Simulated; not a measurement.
A short convergence ladder for CsI (P4mm, 2 atoms in the cell)

```
CsI
1.0
    4.55629     0.00000     0.00000
    0.00000     4.55629     0.00000
    0.00000     0.00000     4.55629
Cs I
1 1
Cartesian
  0.00000   0.00000   0.05000
  2.27814   2.27814   2.27814
```

Base method: PBEsol, default PAW files made with PBE (plane waves).

Base settings: basis.ecutwfc = 420 eV; kpoints.mp_grid.grid = 6 6 6; hamiltonian.xc = pbesol; hamiltonian.pseudopotentials = {kind: paw} (the program's default PAW files); scf.occupations.method = fermi_dirac; scf.occupations.width = 0.01 eV.

**The width of Fermi-Dirac smearing**

The mesh stays at the base's, so the ladder's end is converged at best in this setting alone.

Only quantities that move along the ladder and can be compared are tabulated.

```csv
scf.occupations.width,free energy less the last step's (meV/atom),pressure (GPa)
1 eV,-296.43,0.47
0.5 eV,-9.60,-0.33
0.2 eV,0.00,-0.37
0.1 eV,0.00,-0.37
0.02 eV,0.00,-0.37
```

Widest scf.occupations.width that holds the free energy within 2 meV/atom of the last step, with all finer ones: 0.2 eV; the step before is off by 9.6 meV/atom.

Widest scf.occupations.width that holds the pressure within 0.1 GPa of the last step, with all finer ones: 0.5 eV; the step before is off by 0.85 GPa.

On the base run: the starting cell has typed, rounded lattice constants, without a prior relaxation at this level. Its lattice was rescaled by up to half a per cent. One atom was moved a little off its site on purpose. The program's pressure includes its estimate of the finite-basis (Pulay) stress.

Keys are those of the program.
